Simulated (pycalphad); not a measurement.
Computed with pycalphad from the COST 507 light-alloy database (1999), at 1 atm. The database dates from 1999; later assessments differ in places, in temperatures and in the compounds included. Amounts are mole fractions of atoms. Diffusion is slow at the low end, where real alloys seldom reach equilibrium.

### Question
Give the equilibrium state of Ti-12.15Mn (wt.%) at 377 °C.

### Answer
```
T = 650.00 K, P = 101325 Pa, N = 1 mol of atoms
G = -25750 J/mol, H = 8591 J/mol, S = 52.83 J/(mol K)  (SER reference)
chemical potentials (J/mol): Ti -24105, Mn -39407
phase             fraction      x(Ti)      x(Mn)
HCP_A3              0.7864     0.9991   0.000911
ALPHA_TIMN          0.2136     0.5000     0.5000
```

### Question
Give the equilibrium state of Ti-12.15Mn (wt.%) at 1527 °C.

### Answer
LIQUID, fraction 0.977, with 12.3 Mn wt.%; BCC_A2, fraction 0.023, with 5.7 Mn wt.%.

Database names, with the compositions (at.%) that they take in these runs: ALPHA_TIMN: Ti 50 Mn 50. BCC_A2 is bcc; HCP_A3 is hcp.
